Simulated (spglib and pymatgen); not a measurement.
TbSm: a form to analyse

The cell below is in an arbitrary setting: basis, origin, orientation and order of atoms are not standard.

```cif
data_SmTb
_chemical_formula_sum 'Sm1 Tb1'
_space_group_name_H-M_alt 'P 1'
_space_group_IT_number 1
_cell_length_a 6.91149
_cell_length_b 6.35554
_cell_length_c 3.66937
_cell_angle_alpha 30.000
_cell_angle_beta 105.394
_cell_angle_gamma 90.000
loop_
_space_group_symop_operation_xyz
  'x, y, z'
loop_
_atom_site_label
_atom_site_type_symbol
_atom_site_fract_x
_atom_site_fract_y
_atom_site_fract_z
_atom_site_occupancy
Sm1 Sm 0.61444 0.53583 0.45868 1
Tb1 Tb 0.11444 0.36916 0.45868 1
```

### Question
Find the space group, the conventional cell and the occupied Wyckoff positions.

### Answer
Hexagonal, point group -6m2, Pearson symbol hP2; the primitive cell holds 2 atoms. Sites, in one of the equivalent choices of origin:

Space group P-6m2 (No. 187); a = 3.669 Å, b = 3.669 Å, c = 5.857 Å, α = 90.00°, β = 90.00°, γ = 120.00°

```csv
atom,site,symmetry,x,y,z
Tb,1e,-6m2,0.6667,0.3333,0.0000
Sm,1b,-6m2,0.0000,0.0000,0.5000
```

Structure: Materials Project mp-1187372, relaxed with DFT. By spglib and pymatgen, symprec 0.01 Å.
